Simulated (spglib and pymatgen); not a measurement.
## LaB₂Rh₃ in P6/mmm

Space group P6/mmm (No. 191); a = 5.476 Å, b = 5.476 Å, c = 3.156 Å, α = 90.00°, β = 90.00°, γ = 120.00°

```csv
atom,site,symmetry,x,y,z
La,1a,6/mmm,0.0000,0.0000,0.0000
B,2c,-6m2,0.3333,0.6667,0.0000
Rh,3g,mmm,0.5000,0.5000,0.5000
```

All B atoms are moved by 0.15 Å along [010], the rest is kept.

Problem. Give the symmetry of the changed crystal and its independent sites.

Solution. Orthorhombic, point group mm2 (order 4, from 24), Pearson symbol oS12. Sites in one of the equivalent settings:

Space group Amm2 (No. 38); a = 3.1561 Å, b = 9.4851 Å, c = 5.4762 Å, α = β = γ = 90.00°

```csv
atom,site,symmetry,x,y,z
La,2a,mm2,0.0000,0.0000,0.0000
B,4d,m..,0.0000,0.3333,0.0274
Rh,4e,m..,0.5000,0.2500,0.2500
Rh,2b,mm2,0.5000,0.0000,0.5000
```

Coordinates from mp-3465 of the Materials Project (computed, not measured). Analysis: spglib and pymatgen, 0.01 Å.
